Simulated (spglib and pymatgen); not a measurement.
# Li$_{2}$H$_{2}$Pt in Immm

Space group Immm (No. 71); a = 3.0212 Å, b = 3.2284 Å, c = 10.0242 Å, α = β = γ = 90.00°

```csv
atom,site,symmetry,x,y,z
Li,4i,mm2,0.0000,0.0000,0.3617
H,4i,mm2,0.0000,0.0000,0.1647
Pt,2a,mmm,0.0000,0.0000,0.0000
```

Generate every atomic position in the conventional cell.

10 atoms, in fractional coordinates:

| atom | x | y | z |
|---|---|---|---|
| Li | 0.0000 | 0.0000 | 0.3617 |
| Li | 0.0000 | 0.0000 | 0.6383 |
| Li | 0.5000 | 0.5000 | 0.1383 |
| Li | 0.5000 | 0.5000 | 0.8617 |
| H | 0.0000 | 0.0000 | 0.1647 |
| H | 0.0000 | 0.0000 | 0.8353 |
| H | 0.5000 | 0.5000 | 0.3353 |
| H | 0.5000 | 0.5000 | 0.6647 |
| Pt | 0.0000 | 0.0000 | 0.0000 |
| Pt | 0.5000 | 0.5000 | 0.5000 |

Structure: Materials Project mp-644136, relaxed with DFT. Analysis: spglib and pymatgen, 0.01 Å.
